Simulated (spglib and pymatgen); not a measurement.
A powder of Gd(BIr)4 is tetragonal.

Simulated powder pattern, Fe Kα, λ = 1.93735 Å (kinematic, ideal powder, no thermal factors, no anomalous dispersion; the 18 strongest lines at most, above 1 %, up to 2θ = 90°):

| 2θ (°) | I/Imax (%) |
|---|---|
| 20.57 | 19 |
| 31.79 | 3.2 |
| 35.11 | 24 |
| 41.03 | 6.8 |
| 43.74 | 100 |
| 47.06 | 64 |
| 51.18 | 27 |
| 55.73 | 14 |
| 60.29 | 23 |
| 60.66 | 8.5 |
| 62.13 | 12 |
| 68.75 | 15 |
| 76.08 | 15 |
| 77.96 | 3.9 |
| 80.15 | 3.7 |
| 83.51 | 4.7 |
| 85.13 | 21 |
| 86.96 | 5.7 |

Question: Index the lines and give the lattice centring and cell parameters.

Answer: Centring P, a = b = 7.6726 Å, c = 3.9855 Å, α = β = γ = 90.00°. Lines: 20.57° (110), 31.79° (101), 35.11° (111), 41.03° (201), 43.74° (121)+(211), 47.06° (310)+(130), 51.18° (221), 55.73° (131)+(311), 60.29° (102), 60.66° (400), 62.13° (321)+(231), 68.75° (240)+(420), 76.08° (302), 77.96° (312)+(132), 80.15° (510)+(150), 83.51° (232)+(322), 85.13° (431)+(501), 86.96° (151)+(511). The structure behind the pattern has space group P4₂/n, origin choice 1 (No. 86); the lines alone need not fix it.

Structure: Materials Project mp-1106191, relaxed with DFT. By spglib and pymatgen, symprec 0.01 Å.
